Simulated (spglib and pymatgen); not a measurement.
```yaml
crystal:
  lattice:
    - [7.76094, 0.00000, 0.00000]
    - [-3.88047, 6.72117, 0.00000]
    - [0.00000, 0.00000, 6.04827]
  atoms:
    - { symbol: Bi, position: [0.65506, 0.80258, 0.76007] }
    - { symbol: Bi, position: [0.19742, 0.85248, 0.76007] }
    - { symbol: Bi, position: [0.14752, 0.34494, 0.76007] }
    - { symbol: Bi, position: [0.80258, 0.65506, 0.26007] }
    - { symbol: Bi, position: [0.85248, 0.19742, 0.26007] }
    - { symbol: Bi, position: [0.34494, 0.14752, 0.26007] }
    - { symbol: Bi, position: [0.66667, 0.33333, 0.75338] }
    - { symbol: Bi, position: [0.33333, 0.66667, 0.25338] }
    - { symbol: O, position: [0.50412, 0.58139, 0.45799] }
    - { symbol: O, position: [0.41861, 0.92273, 0.45799] }
    - { symbol: O, position: [0.07727, 0.49588, 0.45799] }
    - { symbol: O, position: [0.58139, 0.50412, 0.95799] }
    - { symbol: O, position: [0.92273, 0.41861, 0.95799] }
    - { symbol: O, position: [0.49588, 0.07727, 0.95799] }
    - { symbol: O, position: [0.25166, 0.13440, 0.63978] }
    - { symbol: O, position: [0.86560, 0.11726, 0.63978] }
    - { symbol: O, position: [0.88274, 0.74834, 0.63978] }
    - { symbol: O, position: [0.13440, 0.25166, 0.13978] }
    - { symbol: O, position: [0.11726, 0.86560, 0.13978] }
    - { symbol: O, position: [0.74834, 0.88274, 0.13978] }
```

Give the reciprocal lattice vectors (with 2π) and the volume of the Brillouin zone.

rows in 1/Å:
```
0.8096  0.4674  0.0000
0.0000  0.9348  0.0000
0.0000  0.0000  1.0388
```

Zone volume 0.7862 Å⁻³.

How many irreducible k-points remain of a Γ-centred 12×12×8 mesh, with time reversal?

131 of 1152.

Coordinates from mp-1105780 of the Materials Project (computed, not measured). Analysis: spglib and pymatgen, 0.01 Å.
